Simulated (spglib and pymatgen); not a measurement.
A powder of Lu$_{2}$InCu$_{2}$ is tetragonal.

Simulated powder pattern, Ag Kα, λ = 0.560885 Å (kinematic, ideal powder, no thermal factors, no anomalous dispersion; the 18 strongest lines at most, above 1 %, up to 2θ = 30°):

| 2θ (°) | I/Imax (%) |
|---|---|
| 9.84 | 21 |
| 10.75 | 11 |
| 12.43 | 43 |
| 12.46 | 11 |
| 13.19 | 100 |
| 13.94 | 42 |
| 17.57 | 17 |
| 18.21 | 14 |
| 18.74 | 6.9 |
| 20.18 | 7.4 |
| 20.24 | 19 |
| 20.72 | 19 |
| 22.50 | 22 |
| 24.25 | 11 |
| 25.41 | 10 |
| 25.45 | 13 |
| 28.32 | 11 |
| 29.48 | 7.0 |

Index the lines and give the lattice centring and cell parameters.

Centring P, a = 7.308 Å, b = 7.308 Å, c = 3.673 Å, α = 90.00°, β = 90.00°, γ = 90.00°. Lines: 9.84° (210), 10.75° (111), 12.43° (201), 12.46° (220), 13.19° (211), 13.94° (310), 17.57° (002), 18.21° (410), 18.74° (330), 20.18° (212), 20.24° (411), 20.72° (331), 22.50° (312), 24.25° (511), 25.41° (412), 25.45° (521), 28.32° (213), 29.48° (621). The structure behind the pattern has space group P4/mbm (No. 127); the lines alone need not fix it.

Coordinates from mp-1080814 of the Materials Project (computed, not measured). Analysis: spglib and pymatgen, 0.01 Å.
